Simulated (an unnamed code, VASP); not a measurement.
# C (Diamond) in two plane-wave programs

One calculation is typed for both programs; each brings its own data sets and cutoff. How far apart do they land?

Program: the unnamed code. Level of theory: plane waves, with VASP 6.6.1 beside it; single point at PBEsol. Results are calculated unless marked as measured.

### Step 1. Starting point

Symmetry: Fd-3m, No. 227, cubic system. The conventional cell has a = 3.567 Å, b = 3.567 Å, c = 3.567 Å, α = 90.00°, β = 90.00°, γ = 90.00°. C has 4 C at 1.54 Å nearest.

### Step 2. VASP: single point, PBEsol

With cell and atoms fixed, the geometry can't cause a difference; cores, projectors, grids and the points listed under the comparison can.

Lines of VASP's logs that name or quote its potential files are left out.

Input file INCAR:

```
SYSTEM = C
PREC = Accurate
ENCUT = 520
EDIFF = 1E-05
NELM = 100
ISMEAR = 0
SIGMA = 0.05
LREAL = .FALSE.
ALGO = Normal
GGA = PS
NBANDS = 10
LORBIT = 11
LWAVE = .FALSE.
LCHARG = .FALSE.
KPAR = 4
```

Input file POSCAR:

```
C
1.0
    0.0000000000      1.7833700000      1.7833700000
    1.7833700000      0.0000000000      1.7833700000
    1.7833700000      1.7833700000      0.0000000000
C
2
Direct
    0.7500000000      0.7500000000      0.7500000000
    0.5000000000      0.5000000000      0.5000000000
```

Input file KPOINTS:

```
Automatic mesh
0
Gamma
14 14 14
0 0 0
```

Potentials, in the order of the species: C (PBE family, release 64).

The run is started by

```
mpirun -np 4 vasp_std
```

Numbers of over 12 decimals in the logs are rounded to 6 here.

What it wrote:

```text
[banner, memory and clock lines left out]
running    4 mpi-ranks, on    1 nodes
 distrk:  each k-point on    1 cores,    4 groups
 distr:  one band on    1 cores,    1 groups

 POSCAR found type information on POSCAR C
 POSCAR found :  1 types and       2 ions
|                                                                             |
|               ----> ADVICE to this user running VASP <----                  |
|                                                                             |
|     You enforced a specific xc type in the INCAR file but a different       |
|     [... a line on the potential file left out ...]
|     I HOPE YOU KNOW WHAT YOU ARE DOING!                                     |
|                                                                             |

 LDA part: xc-table for (Slater+PW92), standard interpolation
 POSCAR, INCAR and KPOINTS ok, starting setup
 FFT: planning ... GRIDC
 FFT: planning ... GRID_SOFT
 FFT: planning ... GRID
 WAVECAR not read
 entering main loop
       N       E                     dE             d eps       ncg     rms          rms(c)
DAV:   1    -0.168095929603E+01   -0.16810E+01   -0.48113E+03  2218   0.763E+02
DAV:   2    -0.195916181908E+02   -0.17911E+02   -0.17250E+02  2938   0.125E+02
DAV:   3    -0.199110570007E+02   -0.31944E+00   -0.31869E+00  2448   0.130E+01
DAV:   4    -0.199116985273E+02   -0.64153E-03   -0.64149E-03  2314   0.667E-01
DAV:   5    -0.199116992739E+02   -0.74659E-06   -0.74659E-06  2362   0.222E-02    0.559E+00
DAV:   6    -0.194198610254E+02    0.49184E+00   -0.27018E-01  2178   0.382E+00    0.330E+00
DAV:   7    -0.192483486384E+02    0.17151E+00   -0.32114E-01  2248   0.421E+00    0.690E-01
DAV:   8    -0.192488433797E+02   -0.49474E-03   -0.66900E-03  2192   0.695E-01    0.286E-02
DAV:   9    -0.192488591565E+02   -0.15777E-04   -0.15768E-05  2530   0.380E-02    0.205E-02
DAV:  10    -0.192488669019E+02   -0.77454E-05   -0.33871E-06  1490   0.177E-02
   1 F= -.19248867E+02 E0= -.19248867E+02  d E =-.666626E-11
```

From OUTCAR (step 2):

```text
ion  position               nearest neighbor table
   1  0.750  0.750  0.750-   2 1.54   2 1.54   2 1.54   2 1.54
   2  0.500  0.500  0.500-   1 1.54   1 1.54   1 1.54   1 1.54

  LATTYP: Found a face centered cubic cell.
 ALAT       =     3.5667400000

 Subroutine GETGRP returns: Found 48 space group operations
 (whereof 24 operations were pure point group operations)

The static configuration has the point symmetry T_d .
 The point group associated with its full space group is O_h .

 Found    104 irreducible k-points:

   k-points           NKPTS =    104   k-points in BZ     NKDIM =    104   number of bands    NBANDS=     10

   dimension x,y,z NGX =    20 NGY =   20 NGZ =   20
   dimension x,y,z NGXF=    40 NGYF=   40 NGZF=   40

   ENCUT  =  520.0 eV  38.22 Ry    6.18 a.u.   4.69  4.69  4.69*2*pi/ulx,y,z

   NELECT =       8.0000    total number of electrons

 k-points in reciprocal lattice and weights: Automatic mesh
   0.00000000  0.00000000  0.00000000       0.000
   0.07142857  0.00000000  0.00000000       0.003
   0.14285714  0.00000000  0.00000000       0.003
   0.21428571  0.00000000  0.00000000       0.003
   0.28571429  0.00000000  0.00000000       0.003
   0.35714286  0.00000000  0.00000000       0.003
   0.42857143  0.00000000  0.00000000       0.003
   0.50000000  0.00000000  0.00000000       0.001
   0.07142857  0.07142857  0.00000000       0.002
[...]
-0.28571429  0.42857143  0.21428571       0.009
  -0.28571429  0.50000000  0.21428571       0.004

 average (electrostatic) potential at core
       1 -45.4805       2 -45.4805

 E-fermi :   9.9056

 k-point     1 :       0.0000    0.0000    0.0000
  band No.  band energies     occupation
      1     -11.8125      2.00000
      2       9.7097      2.00000
      3       9.7097      2.00000
      4       9.7097      2.00000
      5      15.2488      0.00000
      6      15.2488      0.00000
      7      15.2488      0.00000
      8      23.0784      0.00000
      9      28.6663      0.00000
    ...

 k-point     2 :       0.0714    0.0000    0.0000
  band No.  band energies     occupation
      1     -11.6707      2.00000
      2       8.7691      2.00000
      3       9.4642      2.00000
      4       9.4642      2.00000
      5      15.5693      0.00000
      6      15.5693      0.00000
      7      15.8093      0.00000
      8      23.1925      0.00000
      9      28.9112      0.00000
    ...

 k-point     3 :       0.1429    0.0000    0.0000
  band No.  band energies     occupation
      1     -11.2467      2.00000
      2       6.7148      2.00000
      3       8.8942      2.00000
      4       8.8942      2.00000
      5      16.3187      0.00000
      6      16.3187      0.00000
      7      16.7755      0.00000
      8      23.5242      0.00000
      9      29.4829      0.00000
    ...

  Total       -0.2667960     -0.2667960     -0.2667960     -0.0000000      0.0000000      0.0000000
  in kB      -37.6821388    -37.6821388    -37.6821388     -0.0000000      0.0000000      0.0000000
  external PRESSURE =     -37.6821388 kB  Pullay stress =       0.0000000 kB

  energy-cutoff  :      520.00
  volume of cell :       11.34
      direct lattice vectors                 reciprocal lattice vectors
     0.000000000  1.783370000  1.783370000    -0.280368067  0.280368067  0.280368067
     1.783370000  0.000000000  1.783370000     0.280368067 -0.280368067  0.280368067
     1.783370000  1.783370000  0.000000000     0.280368067  0.280368067 -0.280368067

 POSITION                                       TOTAL-FORCE (eV/Angst)
 -----------------------------------------------------------------------------------
      2.67505      2.67505      2.67505        -0.000000     -0.000000     -0.000000
      1.78337      1.78337      1.78337         0.000000      0.000000      0.000000
 -----------------------------------------------------------------------------------
    total drift:                                0.000000     -0.000000      0.000000

  FREE ENERGIE OF THE ION-ELECTRON SYSTEM (eV)
  ---------------------------------------------------
  free  energy   TOTEN  =       -19.2488669019 eV

  energy  without entropy=      -19.2488669019  energy(sigma->0) =      -19.24886690

 total charge
# of ion       s       p       d       tot
------------------------------------------
    1        0.824   1.742   0.000   2.566
    2        0.824   1.742   0.000   2.566
--------------------------------------------------
tot          1.648   3.485   0.000   5.132

[... 3 further parts left out ...]
```

The run ends at a pressure of -3.77 GPa.

### Step 3. The unnamed code: single point, PBEsol

The unnamed code runs on its default PAW (the set named soft_2) files.

The same cell, functional, mesh and smearing now go to the unnamed code, which takes its cutoff from its data sets.

Input file input.yaml:

```yaml
crystal:
  lattice:
    - [0.0, 1.78337, 1.78337]
    - [1.78337, 0.0, 1.78337]
    - [1.78337, 1.78337, 0.0]
  atoms:
    - { symbol: C, position: [0.75, 0.75, 0.75] }
    - { symbol: C, position: [0.5, 0.5, 0.5] }
hamiltonian:
  xc: pbesol
  pseudopotentials: { kind: paw }
kpoints:
  mp_grid: { grid: [14, 14, 14] }
scf:
  occupations: { method: gaussian, width: 0.05 }
  n_extra_bands: 4
output:
  forces: true
  stress: true
  eigenvalues: true
  write_density: true
  write_potential: true
  elf: true
  volumetric_format: npy
```

The run is started by

```
dft run input.yaml --threads 2 --pin off --max-ram 4608MiB --backend cpu --events-out ev --progress --plain --runs-dir out
```

What it wrote:

```text
scf.n_extra_bands = 4 over 4 filled bands (N_el = 8.0): the run solves 8 bands
Engine: dft, aarch64-unknown-linux-gnu
Pseudopotentials: kind: paw
Pseudopotential: C, paw, valence charge 4, recommended cutoff 420 eV (normal), C.paw
Functional definition: PBEsol
  exchange = pbesol_x
  correlation = pbesol_c
Crystal: 2 atoms, lattice volume = 11.344 Å³
Basis set: ecut = 420 eV, 229 PW (Γ), exchange–correlation on 36×36×36 points (8 copies of the dense FFT grid, shifted against one another)
Bands: 8, of which v1, the nominal top of the filled ones, is band 4 counted from 1 (3 counted from 0)
Symmetry: 48 space group operations
Space group: Fd-3m (ITA 227), of the structure as read, at distance tolerance 2.2e-5 Å
k-points: 104 of 2744
Non-local potential: C, projectors of the file, l = 0: 2, l = 1: 2, l = 2: 1
PAW form: soft (Blöchl's): semilocal exchange-correlation on the pseudo side does not see the compensation charge
PAW frozen core: C, regenerated for the run's functional, and the local potential with it (the file was generated under x = pbe(κ = 0.804, μ = 0.219515), c = pbe(β = 0.066725))
PAW one-centre angular grid: C, 110 points (default); XC on 64 Gauss nodes
Initial density: superposition of atomic densities (neutral atoms: chi_scale 0, normalization atom), corrected by the library's trained network
Initial wavefunctions: pseudopotential atomic-orbital guess
Functional: x = pbesol(κ = 0.804, μ = 0.123457), c = pbesol(β = 0.046)
SCF iter   1: F=—  HF=-493.334723 eV  |F-HF|=—  |Δ(HF+E_count)|=         —  Δρ=5.32e-3  dr2=2.63e-3  ethr=1.77e-3  ⟨swp⟩=4.6  Hψ=5348  notcnv=0
preconditioner: auto → none  [insulator: Δε(μ)=3.986 eV  Ē_g=19.580 eV  σ=0.050 eV  W_gap=1.00  n_scr=0 (ndim 8)  ℏωp=31.2 eV  f_vac=0.000  D(μ)=0.00/eV (n_scr^D=0)  ε∞_Penn≈3.5]
SCF iter   2: F=—  HF=-493.334087 eV  |F-HF|=—  |Δ(HF+E_count)|=   6.35e-4  Δρ=2.14e-3  dr2=4.24e-4  ethr=3.29e-5  ⟨swp⟩=1.0  Hψ=1679  notcnv=0
SCF iter   3: F=—  HF=-493.334012 eV  |F-HF|=—  |Δ(HF+E_count)|=   7.51e-5  Δρ=2.03e-4  dr2=2.18e-6  ethr=5.30e-6  ⟨swp⟩=2.0  Hψ=1248  notcnv=0
SCF iter   4: F=—  HF=-493.334014 eV  |F-HF|=—  |Δ(HF+E_count)|=   1.88e-6  Δρ=3.01e-5  dr2=6.40e-8  ethr=2.73e-8  ⟨swp⟩=2.0  Hψ=1248  notcnv=0
iter 5 did not close the SCF: its close was put off for the readings that it lacked (scf_convergence_deferred on its scf_iter line)
SCF iter   5: F=-493.334014 eV  HF=-493.334014 eV  |F-HF|=1.16e-10  |Δ(HF+E_count)|=   2.40e-8  Δρ=3.80e-6  dr2=5.55e-10  ethr=8.00e-10  ⟨swp⟩=2.0  Hψ=1250  notcnv=0
SCF iter   6: F=-493.334014 eV  HF=-493.334014 eV  |F-HF|=1.71e-13  |Δ(HF+E_count)|=  7.70e-11  Δρ=3.96e-8  dr2=3.99e-14  ethr=6.94e-12  ⟨swp⟩=3.9  Hψ=3479  notcnv=0
SCF 1 converged in 6 iterations: F = -493.334014 eV  dr2 = 3.99e-14
  greatest PAW one-centre occupation: 0.641 electrons in one spin orbital (limit 2), on the C atom at site 1 (counted from 0), in its partial waves of l = 0
SCF converged after 6 iterations
Free energy (F): -493.334014 eV
Harris-Foulkes:  -493.334014 eV  (|F-HF|=1.71e-13)
Internal energy: -493.334014 eV  (E = F + TS)
E sigma→0 (E₀):  -493.334014 eV
Fermi energy:    15.295427 eV
--- Per-component energies (eV) ---
  E_band       = 34.279940
  E_kinetic    = 183.916296
  E_local      = -121.632487  (includes V_loc(G=0)·N_el)
  E_nonlocal   = 53.370756
  E_hartree    = 26.306129
  E_xc         = -96.718986
  E_vxc        = -120.434265  (∫ρ·V_xc dr)
  E_paw        = -190.656577  (= ΣΔE_a)
  E_vpaw       = -13.552636  (= ΣTr[D̂ρ^β])
  E_aug_tail   = 0.000019  (compensation charges beyond the density's cutoff)
  E_ewald      = -347.961363
  E_core_change = 0.042201  (= ΣΔE_core)
  E_smearing   = -0.000000  (= −TS)
  E_closure    = -0.000000  (closes the sum)
  Σ components = -493.334014   (vs F -493.334014, Δ=0.00e0)
--- Forces (eV/Å), atoms counted from 1 ---
  atom   1  C      0.00000000    -0.00000000     0.00000000
  atom   2  C     -0.00000000    -0.00000000     0.00000000
  max |Σ_I F_I| component: 3.93e-17 eV/Å
--- Stress (GPa, compression-positive) ---
       -4.806546      -0.000000      -0.000000
       -0.000000      -4.806546       0.000000
        0.000000      -0.000000      -4.806546
  P = ⅓ Tr σ = -4.8065 GPa (-48.065 kbar)
--- Band table (eV; the first three rows and the last of 104) ---
  k-point 0: bands = ["-8.2317", "13.2901", "13.2901", "13.2901", "18.8301", "18.8301", "18.8301", "26.6025"]
  k-point 1: bands = ["-8.0901", "12.3484", "13.0436", "13.0436", "19.1505", "19.1505", "19.3905", "26.7174"]
  k-point 2: bands = ["-7.6663", "10.2943", "12.4724", "12.4724", "19.8985", "19.8985", "20.3522", "27.0529"]
  k-point 103: bands = ["1.2752", "1.2752", "4.9815", "4.9815", "23.0077", "23.0077", "26.2845", "26.2845"]
```

Elapsed: 0.83 s, on 2 threads of Arm Neoverse V1, shared host; peak memory 0.26 GiB.

Reading the cycles: dr2 is the Hartree energy of the density residual (eV), the measure of convergence; HF is the Harris–Foulkes estimate of the energy, which meets the free energy F at convergence.

The run ends at a pressure of -4.81 GPa.

### Step 4. Comparison

Known differences besides the potentials themselves: the cutoff is 420 eV in the unnamed code and 520 eV in VASP; the unnamed code makes its cores anew for this functional, VASP keeps those of its PBE data sets; VASP leaves aspherical gradient terms in its spheres out (LASPH is not set), the unnamed code keeps them. Total energies have different zeros and are not compared.

The two programs side by side:

```tsv
quantity	unnamed code	VASP	difference
pressure (GPa)	-4.81	-3.77	-1.04
pressure without the unnamed code's Pulay correction (GPa)	-5.85	-3.77	-2.08
gap on the k mesh (eV)	4.011	4.006	+0.005
```

A gap on the mesh is an upper bound, since the band edges may lie between its points. The unnamed code's pressure holds a Pulay correction of 1.04 GPa; VASP's holds none.

### Step 5. What the set-up changes

Further runs change the set-up of one program: the unnamed code's method, potentials or start, or VASP's data sets, cutoff or form of LDA. The table gives the unnamed code less VASP for each quantity, since a change that brings one quantity closer may part another.

```tsv
run	pressure (GPa)	gap on the k mesh (eV)	pressure without the unnamed code's Pulay correction (GPa)
as above	-1.0	0.0054	-2.1
cores kept as stored	-0.84	0.0056	-1.9
The unnamed code's all-electron LAPW method	-1.0	0.0057	
The unnamed code's larger PAW set (cutoff 800 eV)	-0.94	0.0053	-1.1
norm-conserving potentials (cutoff 1116 eV)	0.72	0.039	0.52
```

Wall times of the further runs, in the table's order: the unnamed code 0.73 s, the unnamed code 3.9 s, the unnamed code 2.9 s and the unnamed code 1.2 s, on 2 threads of Arm Neoverse V1, shared host.

### Step 6. Results

```json
{
  "difference in pressure (single point, PBEsol)": "-1.0 GPa"
}
```

**Reading.** The difference in pressure is -1.0 GPa (single point, PBEsol), at about the 1 GPa picked in this series as the mark of a large difference. Single point, PBEsol, the unnamed code's larger PAW set (cutoff 800 eV): the difference in pressure without the unnamed code's Pulay correction goes from -2.1 to -1.1 GPa. Single point, PBEsol, norm-conserving potentials (cutoff 1116 eV): the difference in pressure goes from -1.0 to 0.72 GPa; the difference in gap on the k mesh goes from 0.0054 to 0.039 eV; the difference in pressure without the unnamed code's Pulay correction goes from -2.1 to 0.52 GPa. Such differences can come from data sets, numerical settings and the points named under the comparisons, not from the functional's error against experiment.

[Lines on the potential files, build, host, timing and source positions are cut from VASP's logs without a mark.]

[Logs are printed without paths, hosts, clocks, repeated set-up lines and the standing remarks that a program may print on its own settings, such as how far it seeks lower states.]

[Hosts, paths, dates, database ids (printed as entryN), source tags and the programs' standing remarks are cut or masked in the printed files.]
